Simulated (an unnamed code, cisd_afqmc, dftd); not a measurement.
Reaction: SbH2F (SMILES [F][SbH2]) → SbH2 (SMILES [SbH2], doublet) + F (doublet) (the F-Sb bond breaks)
Each species at its own B3LYP-D3(BJ)/def2-TZVP minimum (unnamed code).

Quantity: bond dissociation energy (electronic), in kcal/mol. UHF or UKS for unpaired electrons; spin-orbit terms are left out. Cores are frozen in correlated methods (noble-gas shells, and filled d and f shells in the p block). Past Kr the def2 sets carry scalar-relativistic core potentials. AFQMC/CISD: phaseless, guided by CISD from CCSD amplitudes; bars are statistical, one sigma. Outlying blocks are dropped, and bars are widened where a walk drifts. Over all cases where full CI ran beside it in this data, AFQMC minus full CI had a median of +0.1 mEh and passed +0.4 mEh in a tenth of the cases. CBS(X,Y): correlation extrapolated as X^-3, Hartree-Fock from the larger set. A bracket is a step between two methods taken in the basis named. Spin-orbit terms, left out, reach several kcal/mol for Br and I, and more for heavier atoms.

| level | program | bond dissociation energy (kcal/mol) | difference against the last row |
|---|---|---|---|
| HF/def2-TZVPP | unnamed code | 60.0 | -45.2 |
| PBE-D4/def2-TZVPD | unnamed code + dftd4 | 108.0 | 2.8 |
| r2SCAN-D4/def2-TZVPD | unnamed code + dftd4 | 101.8 | -3.4 |
| r2SCANh/def2-TZVPD | unnamed code | 98.8 | -6.4 |
| CAM-B3LYP-D4/def2-TZVPD | unnamed code + dftd4 | 103.3 | -1.9 |
| B2GP-PLYP-D3(BJ)/def2-TZVPD | unnamed code + dftd3 | 102.2 | -3.0 |
| B2GP-PLYP-D4/def2-TZVPD | unnamed code + dftd4 | 102.0 | -3.2 |
| B2GP-PLYP/def2-TZVPD | unnamed code | 101.8 | -3.4 |
| MP2/def2-TZVPP | unnamed code | 106.6 | 1.4 |
| CCSD/def2-TZVPP | unnamed code | 95.7 | -9.5 |
| CCSD/CBS(def2-TZVPP,def2-QZVPP) | unnamed code | 101.6 | -3.6 |
| CCSDT(Q)/def2-SVP | unnamed code | 88.0 | -17.2 |
| CCSDT(Q)/def2-TZVPP | unnamed code | 98.7 | -6.5 |
| CCSDTQ/def2-SVP | unnamed code | 88.0 | -17.2 |
| AFQMC/CISD/def2-SVP | cisd_afqmc | 88.2 ± 0.2 | -17.0 |
| CCSD(T)/CBS(def2-TZVPP,def2-QZVPP) + [CCSDTQ - CCSD(T)]/def2-SVP | unnamed code | 105.5 | 0.3 |
| CCSD(T)/CBS(def2-TZVPP,def2-QZVPP) + [CCSDT(Q) - CCSD(T)]/def2-TZVPP + [CCSDTQ - CCSDT(Q)]/def2-SVP | unnamed code | 105.2 | 0.0 |
